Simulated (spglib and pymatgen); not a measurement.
NdCoRu in Imma

Space group Imma (No. 74); a = 5.194 Å, b = 5.305 Å, c = 7.707 Å, α = 90.00°, β = 90.00°, γ = 90.00°

```json
[
 {"atom": "Nd", "site": "4e", "symmetry": "mm2", "x": "0.0000", "y": "0.2500", "z": "0.1225"},
 {"atom": "Co", "site": "4b", "symmetry": "2/m..", "x": "0.0000", "y": "0.0000", "z": "0.5000"},
 {"atom": "Ru", "site": "4d", "symmetry": ".2/m.", "x": "0.2500", "y": "0.2500", "z": "0.7500"}
]
```

Q: Do the factor-group analysis of the Γ-point phonons.

A: Point group mmm, 6 atoms in the primitive cell, 18 modes. Γ = Ag + B2g + B3g + 2Au + 5B1u + 4B2u + 4B3u. Acoustic: B1u + B2u + B3u. IR active: 4B1u + 3B2u + 3B3u. Raman active: Ag + B2g + B3g. Silent: 2Au. (Labels as in phonopy's character tables, standard setting.)

Structure: Materials Project mp-1220183, relaxed with DFT. (spglib and pymatgen; tolerance 0.01 Å.)
